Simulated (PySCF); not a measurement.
Gas-phase reaction: TiCl₄ + 3 H + N = TiCl₄.NH₃

Energies from PySCF, thermal terms from the rigid-rotor harmonic-oscillator model, ideal gas at 1 bar. † marks an energy on the PBE0/def2-TZVP geometry and frequencies; other levels use their own. MP2 freezes the core. Open shells (unrestricted): H (multiplicity 2), N (multiplicity 4); the rest are closed-shell singlets. Adducts (TiCl₄.NH₃) have no counterpoise correction, and HF, PBE, BLYP, B3LYP and PBE0 lack dispersion. TiCl₄.NH₃: computed as isolated molecules; such fragments, hydroxides, amides, oligomers or adducts are transient or little studied in the gas. MP2 isn't extrapolated to the basis-set limit.

```
level            ΔH°(298 K), kJ
---------------  --------------
BLYP/def2-TZVP†      (withheld)
MP2/def2-SVP†             -1140
PBE/def2-SVP              -1242
PBE0/def2-SVP†       (withheld)
PBE0/def2-TZVP       (withheld)
LDA/def2-TZVP†            -1415
```

**Question.** What belongs in the gaps?

**Answer.** 
- BLYP/def2-TZVP†, ΔH°(298 K), kJ: -1210
- PBE0/def2-SVP†, ΔH°(298 K), kJ: -1217
- PBE0/def2-TZVP, ΔH°(298 K), kJ: -1208
